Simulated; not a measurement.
Habitual settings against a tight run: MoP2O7 (P1, 10 atoms in the cell)

Self-consistent single point.

```
CELL_PARAMETERS angstrom
      3.34812    -4.04314     0.00000
      3.34812     4.04314     0.00000
     -0.96806     0.00000     4.56477
ATOMIC_POSITIONS crystal
  Mo 0.88982 0.11642 0.99461
  P  0.73219 0.66145 0.42086
  P  0.34509 0.26284 0.59012
  O  0.44924 0.53029 0.48977
  O  0.85123 0.44802 0.25938
  O  0.55690 0.16151 0.73531
  O  0.90858 0.80798 0.70398
  O  0.19049 0.10146 0.29342
  O  0.67707 0.84851 0.21718
  O  0.15043 0.31048 0.79536
```
Moments meant for the start (each program seeds them in its own way; μB, in the order of the atoms Mo P P O O O O O O O): 2.0 0.0 0.0 0.0 0.0 0.0 0.0 0.0 0.0 0.0.

Method of the run: PBEsol, default PAW files made with PBE (plane waves).

Base settings: basis.ecutwfc = 420 eV; kpoints.mp_grid.grid = 4 4 4; hamiltonian.xc = pbesol; hamiltonian.pseudopotentials = {kind: paw} (the program's default PAW files); magnetization.spin_polarized = true; scf.occupations.method = gaussian; scf.occupations.width = 0.02 eV.

Tight run (finer mesh or higher cutoff; not a proven limit): basis.ecutwfc: 420 eV → 590 eV; kpoints.mp_grid.grid: 4 4 4 → 6 6 6; scf.convergence.dr2_threshold: default (1e-07 eV) → 1e-09 eV. It gave Fermi level (on the code's own zero) 7.04 eV; pressure 1.42 GPa; largest force (vector length) 4.211 eV/Å; size of the cell's spin moment 2.00 μB.

Quick runs, as changes from the base:
- A: the base itself
- B: basis.ecutwfc: 420 eV → 250 eV; kpoints.mp_grid.grid: 4 4 4 → 6 6 6
- C: basis.ecutwfc: 420 eV → 250 eV; kpoints.mp_grid.grid: 4 4 4 → 1 1 1; scf.occupations.method: gaussian → cold; scf.occupations.width: 0.02 eV → 0.272 eV; scf.convergence.dr2_threshold: default (1e-07 eV) → 0.0001 eV

Energies are extrapolated to zero smearing width, which holds to low order in the width alone.

Dashes: time of C, under 30 s.

The count of work is k-points × plane waves × bands × iterations; it is no time. Core times come from one kind of shared machine and are given to one figure; runs under 30 s give none.

Pressures in the table are the program's without its Pulay estimate, at a fixed set of plane waves; the tight run's value above holds the estimate.

The starting cell comes from a database of computed structures (which also holds hypothetical and non-ambient phases and stackings), without a prior relaxation at this level. Its atoms were displaced at random from the sites of space group no. 5. With one magnetic atom in the cell only a parallel order is possible. In the base run, forces exceed 1 eV/Å. Without a gap this mesh is coarse (it stands for a supercell whose shortest vector is 19 Å).

| run | energy less tight (meV/atom) | pressure less tight (GPa) | largest miss in a force vector (eV/Å) | count of work / tight | core time / tight (rough) |
|---|---|---|---|---|---|
| A | 5.1 | -0.70 | 0.025 | 0.15 | 0.2 |
| B | 1423.0 | -81.87 | 1.021 | 0.21 | 0.2 |
| C | 1574.0 | -82.91 | 1.298 | 0.0016 | – |

Among the runs at the tight run's level, the energy misses run from 5.1 to 1574.0 meV/atom.

Left out of this page: 3 runs of the series outside the window shown, repeating another row's setting, or not comparable.

Keys are those of the program.
